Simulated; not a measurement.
**The 2H-ZrBr2 bilayer (2H stacking) between two gates**

Aim: screening and gap of the neutral 2H-ZrBr2 bilayer (2H stacking) between oppositely charged gates.

Program: an electronic-structure code. Level of theory: plane-wave DFT, PBE-D3(BJ), built-in PAW. Results are calculated unless marked as measured.

## 1. Set-up

The cell holds 6 atoms: 4 Br and 2 Zr. Its edges and angles: a = 3.798 Å, b = 3.798 Å, c = 52.383 Å, α = 90.0°, β = 90.0°, γ = 120.0°. Regions: layer 1: 2H-ZrBr2, 3 atoms (2 Br and 1 Zr); layer 2: 2H-ZrBr2, 3 atoms (2 Br and 1 Zr). Vacuum lies along c.

## 2. Relaxing the slab

The starting cell is a guess, so the in-plane lattice and the atoms are relaxed first, with the slab cut off from its images along the normal.

The input, input.yaml:

```yaml
crystal:
  lattice:
    - [3.7983, 0.0, 0.0]
    - [-1.89915, 3.2894242912, 0.0]
    - [0.0, 0.0, 52.3830781071]
  atoms:
    - { symbol: Br, position: [0.3333333333, 0.6666666667, 0.3980293017] }
    - { symbol: Zr, position: [0.0, 0.0, 0.4337425434] }
    - { symbol: Br, position: [0.3333333333, 0.6666666667, 0.469455785] }
    - { symbol: Br, position: [0.0, 0.0, 0.530544215] }
    - { symbol: Zr, position: [0.3333333333, 0.6666666667, 0.5662574566] }
    - { symbol: Br, position: [0.0, 0.0, 0.6019706983] }
  periodic: [true, true, false]
kpoints:
  mp_grid: { grid: [12, 12, 1] }
hamiltonian:
  xc: pbe
  dispersion: d3bj
scf:
  occupations: { method: fermi_dirac, width: 0.05 }
  convergence: { dr2_threshold: 1.0e-09 }
relax:
  f_tol: 0.004
  max_steps: 90
  cell: {}
output:
  write_potential: true
  write_density: true
  volumetric_format: npy
```

Launch:

```sh
$ dft run input.yaml --threads 4 --pin off --max-ram 16384MiB --backend cpu --events-out ev --progress --plain --runs-dir out
```

Numbers of over 12 decimals in the logs are rounded to 6 here.

Log:

```text
Warning: relax.cell: scf.convergence.dr2_threshold = 1e-9 eV is looser than the 1.40255824755e-10 eV advised for a relaxation that steers and ends on the stress (1e-10 eV for each atom of the cell: 6, times the square of relax.cell.stress_2d_tol = 0.05 N/m over 20.7 Å (the atoms' height at the walk's start and 5 Å past either face), 2.417e-2 GPa, over a crystal's default 0.05). What an SCF threshold leaves in a stress goes as its square root, and in the free energy as the threshold itself, and one threshold admits the most on a small cell: [figures from the program's tests cut] Set scf.convergence.dr2_threshold to 1.40255824755e-10 eV or tighter. [rest of the remark cut]
Engine: dft, aarch64-unknown-linux-gnu
Pseudopotentials: kind: paw
Pseudopotential: Br, paw, valence charge 7, recommended cutoff 420 eV (normal), Br.paw
Pseudopotential: Zr, paw, valence charge 12, recommended cutoff 420 eV (normal), Zr.paw
Functional definition: PBE
  parameter kappa = 0.804
  parameter beta = 0.066725
  exchange = pbe_x(kappa = kappa, mu = beta*pi^2/3)
  correlation = pbe_c(beta = beta)
Crystal: 6 atoms, lattice volume = 654.486 Å³
Basis set: ecut = 420 eV, 12835 PW (Γ), exchange–correlation on 54×54×720 points (8 copies of the dense FFT grid, shifted against one another)
Bands: 32, of which v1, the nominal top of the filled ones, is band 26 counted from 1 (25 counted from 0)
Symmetry: 12 space group operations
Space group: P-3m1 (ITA 164), of the structure as read, at distance tolerance 8.7e-5 Å
k-points: 19 of 144
Non-local potential: Br, projectors of the file, l = 0: 2, l = 1: 2, l = 2: 2
Non-local potential: Zr, projectors of the file, l = 0: 3, l = 1: 2, l = 2: 2, l = 3: 2
PAW form: soft (Blöchl's): semilocal exchange-correlation on the pseudo side does not see the compensation charge
PAW one-centre angular grid: Br, 110 points (default); XC on 64 Gauss nodes
PAW one-centre angular grid: Zr, 590 points (default); XC on 64 Gauss nodes
Initial density: superposition of atomic densities (neutral atoms: chi_scale 0, normalization atom), corrected by the library's trained network
Initial wavefunctions: pseudopotential atomic-orbital guess
Functional: x = pbe(κ = 0.804, μ = 0.219515), c = pbe(β = 0.066725)
SCF iter   1: F=—  HF=-19509.157974 eV  |F-HF|=—  |Δ(HF+E_count)|=         —  Δρ=1.78e-3  dr2=3.79e-2  ethr=1.77e-3  ⟨swp⟩=12.7  Hψ=3952  notcnv=0
preconditioner: auto → Resta (q_TF=auto, 1.789 Å⁻¹)  ε∞=2.8  [insulator: Δε(μ)=0.795 eV  Ē_g=5.675 eV  σ=0.050 eV  W_gap=1.00  n_scr=28 (ndim 8)  ℏωp=7.7 eV  f_vac=0.723  D(μ)=0.00/eV (n_scr^D=0)  ε∞_Penn≈2.8  vacuum switching on, ρ_ref=2.3e-3 e/Å³]
SCF iter   2: F=—  HF=-19509.161173 eV  |F-HF|=—  |Δ(HF+E_count)|=   3.20e-3  Δρ=8.32e-4  dr2=4.27e-3  ethr=7.29e-5  ⟨swp⟩=4.1  Hψ=1601  notcnv=0  defer=1
SCF iter   3: F=—  HF=-19509.163481 eV  |F-HF|=—  |Δ(HF+E_count)|=   2.31e-3  Δρ=4.80e-4  dr2=9.01e-4  ethr=8.21e-6  ⟨swp⟩=2.5  Hψ=988  notcnv=0  defer=1
SCF iter   4: F=—  HF=-19509.165161 eV  |F-HF|=—  |Δ(HF+E_count)|=   1.68e-3  Δρ=1.57e-4  dr2=1.55e-4  ethr=1.73e-6  ⟨swp⟩=3.2  Hψ=1257  notcnv=0  defer=1
SCF iter   5: F=—  HF=-19509.165436 eV  |F-HF|=—  |Δ(HF+E_count)|=   2.75e-4  Δρ=3.29e-5  dr2=1.36e-5  ethr=2.99e-7  ⟨swp⟩=3.3  Hψ=1225  notcnv=0  defer=1
SCF iter   6: F=—  HF=-19509.165447 eV  |F-HF|=—  |Δ(HF+E_count)|=   1.07e-5  Δρ=9.60e-6  dr2=1.35e-6  ethr=2.61e-8  ⟨swp⟩=2.9  Hψ=1152  notcnv=0  defer=1
SCF iter   7: F=—  HF=-19509.165507 eV  |F-HF|=—  |Δ(HF+E_count)|=   5.99e-5  Δρ=3.05e-6  dr2=1.11e-7  ethr=2.60e-9  ⟨swp⟩=3.0  Hψ=1148  notcnv=0  defer=1
SCF iter   8: F=—  HF=-19509.165507 eV  |F-HF|=—  |Δ(HF+E_count)|=   1.29e-8  Δρ=7.18e-7  dr2=5.29e-9  ethr=2.13e-10  ⟨swp⟩=3.3  Hψ=1176  notcnv=0  defer=1
SCF iter   9: F=-19509.165507 eV  HF=-19509.165507 eV  |F-HF|=1.16e-10  |Δ(HF+E_count)|=   4.48e-9  Δρ=2.54e-7  dr2=4.86e-10  ethr=1.92e-12  ⟨swp⟩=12.6  Hψ=5255  notcnv=0
SCF 1 converged in 9 iterations: F = -19509.165507 eV  dr2 = 4.86e-10
  greatest PAW one-centre occupation: 0.995 electrons in one spin orbital (limit 2), on the Zr atom at site 4 (counted from 0), in its partial waves of l = 0
relax step   1: F+E_penalty+E_count = -19509.16550672 eV  Δ(F+E_penalty+E_count) = +0.000e0 eV  max|allowed force component| = 9.165e-1 eV/Å  Δτ_max = 0.0000 Å  P = -13.091 N/m  Ω = 654.486 Å³  fix = [c, alpha, beta]  reactions: c -0.000 N/m  (9 SCF iters, accepted)
Crystal: 6 atoms, lattice volume = 593.589 Å³
Basis set: ecut = 420 eV, 11431 PW (Γ), exchange–correlation on 54×54×720 points (8 copies of the dense FFT grid, shifted against one another)
Initial density: handed on by an earlier stage of this run
Initial wavefunctions: those handed on with the density
iter 1 solved again at ethr=1.68e-3 eV; its pass at ethr=3.10e-3 eV (dr2=8.72e-1 eV) is discarded
SCF iter   1: F=—  HF=-19510.116725 eV  |F-HF|=—  |Δ(HF+E_count)|=         —  Δρ=5.68e-3  dr2=8.69e-1  ethr=1.68e-3  ⟨swp⟩=1.6  Hψ=5291  notcnv=0
preconditioner: auto → Resta (q_TF=auto, 1.818 Å⁻¹)  ε∞=2.0  [insulator: Δε(μ)=1.166 eV  Ē_g=8.991 eV  σ=0.050 eV  W_gap=1.00  n_scr=30 (ndim 8)  ℏωp=9.1 eV  f_vac=0.728  D(μ)=0.00/eV (n_scr^D=0)  ε∞_Penn≈2.0  vacuum switching on, ρ_ref=5.9e-3 e/Å³]
SCF iter   2: F=—  HF=-19509.970130 eV  |F-HF|=—  |Δ(HF+E_count)|=   1.47e-1  Δρ=2.83e-3  dr2=1.30e-1  ethr=1.67e-3  ⟨swp⟩=3.6  Hψ=1280  notcnv=0  defer=4
SCF iter   3: F=—  HF=-19509.939766 eV  |F-HF|=—  |Δ(HF+E_count)|=   3.04e-2  Δρ=9.99e-4  dr2=5.49e-3  ethr=2.51e-4  ⟨swp⟩=3.6  Hψ=1398  notcnv=0  defer=9
SCF iter   4: F=—  HF=-19509.939787 eV  |F-HF|=—  |Δ(HF+E_count)|=   2.14e-5  Δρ=3.45e-4  dr2=1.02e-3  ethr=1.06e-5  ⟨swp⟩=2.9  Hψ=1323  notcnv=0  defer=9
SCF iter   5: F=—  HF=-19509.939575 eV  |F-HF|=—  |Δ(HF+E_count)|=   2.12e-4  Δρ=1.45e-4  dr2=1.67e-4  ethr=1.96e-6  ⟨swp⟩=3.6  Hψ=1298  notcnv=0  defer=9
SCF iter   6: F=—  HF=-19509.939575 eV  |F-HF|=—  |Δ(HF+E_count)|=   6.09e-7  Δρ=5.89e-5  dr2=1.54e-4  ethr=3.21e-7  ⟨swp⟩=2.8  Hψ=1156  notcnv=0  defer=9
SCF iter   7: F=—  HF=-19509.939559 eV  |F-HF|=—  |Δ(HF+E_count)|=   1.62e-5  Δρ=1.63e-5  dr2=4.92e-6  ethr=2.96e-7  ⟨swp⟩=2.5  Hψ=865  notcnv=0  defer=9
SCF iter   8: F=—  HF=-19509.939611 eV  |F-HF|=—  |Δ(HF+E_count)|=   5.15e-5  Δρ=8.29e-6  dr2=5.79e-7  ethr=9.46e-9  ⟨swp⟩=3.3  Hψ=1325  notcnv=0  defer=9
SCF iter   9: F=—  HF=-19509.939611 eV  |F-HF|=—  |Δ(HF+E_count)|=   6.15e-8  Δρ=1.42e-6  dr2=1.09e-8  ethr=1.11e-9  ⟨swp⟩=3.1  Hψ=1177  notcnv=0  defer=9
[...]
SCF iter   5: F=—  HF=-19510.063329 eV  |F-HF|=—  |Δ(HF+E_count)|=   1.21e-4  Δρ=9.22e-5  dr2=1.15e-4  ethr=6.29e-7  ⟨swp⟩=3.1  Hψ=1349  notcnv=0  defer=2
SCF iter   6: F=—  HF=-19510.063315 eV  |F-HF|=—  |Δ(HF+E_count)|=   1.35e-5  Δρ=3.94e-5  dr2=9.53e-6  ethr=2.21e-7  ⟨swp⟩=2.7  Hψ=1054  notcnv=0  defer=2
SCF iter   7: F=—  HF=-19510.063322 eV  |F-HF|=—  |Δ(HF+E_count)|=   6.58e-6  Δρ=1.04e-5  dr2=1.68e-6  ethr=1.83e-8  ⟨swp⟩=3.2  Hψ=1357  notcnv=0  defer=2
SCF iter   8: F=—  HF=-19510.063384 eV  |F-HF|=—  |Δ(HF+E_count)|=   6.19e-5  Δρ=3.86e-6  dr2=1.44e-7  ethr=3.23e-9  ⟨swp⟩=2.7  Hψ=1053  notcnv=0  defer=2
SCF iter   9: F=—  HF=-19510.063384 eV  |F-HF|=—  |Δ(HF+E_count)|=   5.68e-8  Δρ=8.28e-7  dr2=6.08e-9  ethr=2.77e-10  ⟨swp⟩=3.1  Hψ=1297  notcnv=0  defer=2
SCF iter  10: F=-19510.063384 eV  HF=-19510.063384 eV  |F-HF|=2.00e-10  |Δ(HF+E_count)|=   6.12e-9  Δρ=2.98e-7  dr2=7.77e-10  ethr=1.92e-12  ⟨swp⟩=13.2  Hψ=5634  notcnv=0
SCF 3 converged in 10 iterations: F = -19510.063384 eV  dr2 = 7.77e-10
relax step   3: F+E_penalty+E_count = -19510.06338389 eV  Δ(F+E_penalty+E_count) = -1.238e-1 eV  max|allowed force component| = 2.404e-1 eV/Å  Δτ_max = 0.1905 Å  P = +1.559 N/m  Ω = 548.126 Å³  energy of the carried Pulay correction = +2.464e-3 eV  fix = [c, alpha, beta]  reactions: c +0.000 N/m  (10 SCF iters, accepted)
[...]
relax step   4: F+E_penalty+E_count = -19510.08790826 eV  Δ(F+E_penalty+E_count) = -2.452e-2 eV  max|allowed force component| = 3.203e-2 eV/Å  Δτ_max = 0.1188 Å  P = -0.309 N/m  Ω = 562.255 Å³  energy of the carried Pulay correction = +2.112e-3 eV  fix = [c, alpha, beta]  reactions: c -0.000 N/m  (10 SCF iters, accepted)
[...]
relax step   5: F+E_penalty+E_count = -19510.09044957 eV  Δ(F+E_penalty+E_count) = -2.541e-3 eV  max|allowed force component| = 9.801e-3 eV/Å  Δτ_max = 0.0436 Å  P = -0.050 N/m  Ω = 561.383 Å³  energy of the carried Pulay correction = +2.133e-3 eV  fix = [c, alpha, beta]  reactions: c -0.000 N/m  (9 SCF iters, accepted)
[...]
relax step   6: F+E_penalty+E_count = -19510.09071861 eV  Δ(F+E_penalty+E_count) = -2.690e-4 eV  max|allowed force component| = 5.195e-4 eV/Å  Δτ_max = 0.0177 Å  P = -0.004 N/m  Ω = 561.244 Å³  energy of the carried Pulay correction = +2.137e-3 eV  fix = [c, alpha, beta]  reactions: c -0.000 N/m  (8 SCF iters, accepted)
Basis set: ecut = 420 eV, 10909 PW (Γ), exchange–correlation on 48×48×720 points (8 copies of the dense FFT grid, shifted against one another)
Initial wavefunctions: pseudopotential atomic-orbital guess (no wavefunctions were taken with the density)
iter 1 solved again at ethr=1.55e-7 eV; its pass at ethr=3.10e-3 eV (dr2=8.04e-5 eV) is discarded
SCF iter   1: F=—  HF=-19510.088435 eV  |F-HF|=—  |Δ(HF+E_count)|=         —  Δρ=5.17e-5  dr2=1.75e-6  ethr=1.55e-7  ⟨swp⟩=7.2  Hψ=7709  notcnv=0
preconditioner: auto → Resta (q_TF=auto, 1.835 Å⁻¹)  ε∞=2.0  [insulator: Δε(μ)=0.728 eV  Ē_g=9.217 eV  σ=0.050 eV  W_gap=1.00  n_scr=30 (ndim 8)  ℏωp=9.4 eV  f_vac=0.726  D(μ)=0.00/eV (n_scr^D=0)  ε∞_Penn≈2.0  vacuum switching on, ρ_ref=6.2e-3 e/Å³]
SCF iter   2: F=—  HF=-19510.088506 eV  |F-HF|=—  |Δ(HF+E_count)|=   7.16e-5  Δρ=2.66e-5  dr2=4.43e-7  ethr=3.36e-9  ⟨swp⟩=3.4  Hψ=1453  notcnv=0
SCF iter   3: F=—  HF=-19510.088508 eV  |F-HF|=—  |Δ(HF+E_count)|=   2.28e-6  Δρ=1.42e-6  dr2=3.56e-8  ethr=8.53e-10  ⟨swp⟩=3.4  Hψ=1446  notcnv=0
SCF iter   4: F=—  HF=-19510.088508 eV  |F-HF|=—  |Δ(HF+E_count)|=   2.67e-9  Δρ=6.79e-7  dr2=8.36e-9  ethr=6.84e-11  ⟨swp⟩=2.4  Hψ=957  notcnv=0
SCF iter   5: F=-19510.088508 eV  HF=-19510.088508 eV  |F-HF|=5.31e-10  |Δ(HF+E_count)|=  8.08e-10  Δρ=2.39e-7  dr2=7.12e-10  ethr=1.92e-12  ⟨swp⟩=13.2  Hψ=5884  notcnv=0
SCF 7 converged in 5 iterations: F = -19510.088508 eV  dr2 = 7.12e-10
relax step   7: F+E_penalty+E_count = -19510.08850848 eV  Δ(F+E_penalty+E_count) = +2.210e-3 eV  max|allowed force component| = 4.977e-4 eV/Å  Δτ_max = 0.0000 Å  P = -0.008 N/m  Ω = 561.244 Å³  fix = [c, alpha, beta]  reactions: c -0.000 N/m  stress off target by 7.58e-3 N/m on what of the cell is left free  SCF on the basis re-selected at this cell (its energy is not comparable with the rows above)  (5 SCF iters)
basis re-selected at this cell: Δ(F+E_penalty+E_count) = +2.210e-3 eV, ΔP = -0.004 N/m vs the last step (what re-selecting the basis moved, of the pressure what is left beyond the Pulay correction that the steps carried, after the strain that the cell walked since its last selection, with what the two solves' SCF thresholds leave and, on support functions, any second-order correction that the steps lacked; it is no measure of the basis error at this ecutwfc). The dense FFT grid was sized anew with the basis: this SCF ran on 24×24×360 points, the steps before it on 27×27×360, so part of this shift can come from that change (see relax.cell in the input reference). [rest of the remark cut]
SCF converged after 5 iterations
Free energy (F): -19510.088508 eV
Harris-Foulkes:  -19510.088508 eV  (|F-HF|=5.31e-10)
Internal energy: -19510.088447 eV  (E = F + TS)
E sigma→0 (E₀):  -19510.088478 eV
Entropy (-TS):   -0.000061 eV (-0.010 meV/atom)
Fermi energy:    -3.323186 eV
--- Per-component energies (eV) ---
  E_band       = -982.702402
  E_kinetic    = 1204.302442
  E_local      = -203792.480748  (includes V_loc(G=0)·N_el)
  E_nonlocal   = 441.392682
  E_hartree    = 101085.280150
  E_xc         = -1383.383622
  E_vxc        = -799.299750  (∫ρ·V_xc dr)
  E_paw        = -14894.982600  (= ΣΔE_a)
  E_vpaw       = -207.175700  (= ΣTr[D̂ρ^β])
  E_aug_tail   = 0.000045  (compensation charges beyond the density's cutoff)
  E_ewald      = 97831.653738
  E_disp       = -1.870534  (pairwise vdW)
  E_smearing   = -0.000061  (= −TS)
  E_closure    = -0.000000  (closes the sum)
  Σ components = -19510.088508   (vs F -19510.088508, Δ=0.00e0)
--- Forces (eV/Å), atoms counted from 1 ---
  atom   1  Br    -0.00000000     0.00000000     0.00041580
  atom   2  Zr    -0.00000000     0.00000000     0.00049773
  atom   3  Br    -0.00000000     0.00000000    -0.00018280
  atom   4  Br     0.00000000    -0.00000000     0.00018280
  atom   5  Zr     0.00000000    -0.00000000    -0.00049773
  atom   6  Br     0.00000000    -0.00000000    -0.00041580
  max |Σ_I F_I| component: 2.31e-18 eV/Å
--- 2D stress c σ (N/m, compression-positive) ---
       -0.007585      -0.000000       0.000000
        0.000000      -0.007585      -0.000000
        0.000000      -0.000000      -0.000000
  P = ½ c Tr σ = -0.0076 N/m
--- Band table (eV; the first three rows and the last of 19) ---
  k-point 0: bands = [... 22 lower, -7.0705, -7.0705, -4.4478, -4.1737, -2.5320, -2.5320, -2.4857, -2.4857, ... 2 higher]
  k-point 1: bands = [... 22 lower, -7.2086, -7.1668, -4.4115, -4.1977, -2.6374, -2.5935, -2.4796, -2.4301, ... 2 higher]
  k-point 2: bands = [... 22 lower, -7.3833, -7.3511, -4.3844, -4.3227, -2.8330, -2.6239, -2.2929, -2.2406, ... 2 higher]
  k-point 18: bands = [... 22 lower, -8.3627, -8.3627, -3.6950, -3.6400, -1.8773, -1.7153, -1.7153, -1.4892, ... 2 higher]
  the weakly bound empty levels are not read free of the cell's end (no_gap_told)
--- Relaxed structure (6 steps of the walk, 6 accepted, 1 SCFs on fresh bases) ---
  F+E_penalty+E_count = -19510.08850848 eV   max|allowed force component| = 4.977e-4 eV/Å   (the final SCF, on the basis selected at the relaxed cell)
  cell:  # Å, volume = 561.2440 Å³
    - [3.517345, 0.0, 0]
    - [-1.758673, 3.046110, 0]
    - [0, 0, 52.3830781071]
  atoms:
    - { symbol: Br, position: [0.333333, 0.666667, 0.399457] }
    - { symbol: Zr, position: [9.251858539620042e-18, -5.0885221963063375e-17, 0.434510] }
    - { symbol: Br, position: [0.333333, 0.666667, 0.469478] }
    - { symbol: Br, position: [9.251858539620017e-18, -5.0885221963063424e-17, 0.530522] }
    - { symbol: Zr, position: [0.333333, 0.666667, 0.565490] }
    - { symbol: Br, position: [9.25185853962002e-18, -5.088522196306342e-17, 0.600543] }
```

Wall time 67 s (4 threads of Arm Neoverse V1, shared host); peak memory 1.2 GiB.

Step by step:

```
step  energy less that of the first step (eV)  largest force component (eV/Å)  volume (Å³)
   1                                   0.0000                          0.9165       654.49
   2                                  -0.7741                          0.5413       593.59
   3                                  -0.8979                          0.2404       548.13
   4                                  -0.9224                          0.0320       562.26
   5                                  -0.9249                          0.0098       561.38
   6                                  -0.9252                          0.0005       561.24
  7*                                  -0.9230                          0.0005       561.24
```

Relaxation steps marked * repeat the geometry before them on a plane-wave basis chosen anew for their cell, so energy and pressure can jump there.

Forces are held to the 12 operations that the run works with; a distortion that breaks them can't arise in this run.

```
cell as run  before  after  change
      a (Å)   3.798  3.517  -7.4 %
      b (Å)   3.798  3.517  -7.4 %
```

The atoms that moved most (Å, along periodic axes as changes of fractional coordinates times the final cell, across vacuum about the mean position):

```
atom     dx     dy      dz  length
 Br6  0.000  0.000  -0.075   0.075
 Br1  0.000  0.000   0.075   0.075
 Zr2  0.000  0.000   0.040   0.040
 Zr5  0.000  0.000  -0.040   0.040
```

The relaxed structure:

```xyz
6
Lattice="3.5173 0.0000 0.0000 -1.7587 3.0461 0.0000 0.0000 0.0000 52.3831" Properties=species:S:1:pos:R:3
Br    0.0000    2.0307   20.9248
Zr    0.0000    0.0000   22.7610
Br    0.0000    2.0307   24.5927
Br    0.0000    0.0000   27.7904
Zr    0.0000    2.0307   29.6221
Br    0.0000    0.0000   31.4583
```

The lattice constant a goes from 3.798 to 3.517 Å.

(Continued in part 2 of 4.)

[Logs are printed without paths, hosts, clocks, repeated set-up lines and the standing remarks that a program may print on its own settings, such as how far it seeks lower states.]

[Hosts, paths, dates, database ids (printed as entryN), source tags and the programs' standing remarks are cut or masked in the printed files.]

[Maps of the electrostatic potential energy from the program leave out the sawtooth potential of an applied field or a dipole correction, so their vacuum need not be flat; planar profiles and work functions include it.]
